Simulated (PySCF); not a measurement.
Gas-phase reaction: 2 AlH3 + Cl2 → 2 AlH2Cl + H2

Energies from PySCF, thermal terms from the rigid-rotor harmonic-oscillator model, ideal gas at 1 bar. † marks an energy on the PBE0/def2-TZVP geometry and frequencies; other levels use their own. CCSD(T) freezes the core. 6-31G* has spherical d functions here. All species are closed-shell singlets. B3LYP is the form with VWN-RPA correlation. AlH3, AlH2Cl: computed as isolated molecules; such fragments, hydroxides, amides, oligomers or adducts are transient or little studied in the gas. CCSD(T) isn't extrapolated to the basis-set limit; its ΔH°(298 K) is -502.5 kJ in def2-SVP and -493.6 kJ in def2-TZVPP. The harmonic model lacks anharmonicity and excited electronic states, which grow with temperature; levels with a mode under 35 cm⁻¹ are left out.

ΔH° and ΔS° at 298 K: B3LYP/def2-TZVP† -476 kJ, -1 J/K; CCSD(T)/def2-SVP† -502 kJ, -1 J/K; HF/6-31G* -512 kJ, -2 J/K.

With the heat capacities included, give log10 K (1 bar) at 500, 600, 1200, 1600, 2500 K from B3LYP/def2-TZVP†, CCSD(T)/def2-SVP†, HF/6-31G*.


```csv
T (K),B3LYP/def2-TZVP†,CCSD(T)/def2-SVP†,HF/6-31G*
500,49.8,52.5,53.4
600,41.5,43.8,44.6
1200,21.0,22.1,22.5
1600,15.8,16.7,17.0
2500,10.3,10.8,11.0
```
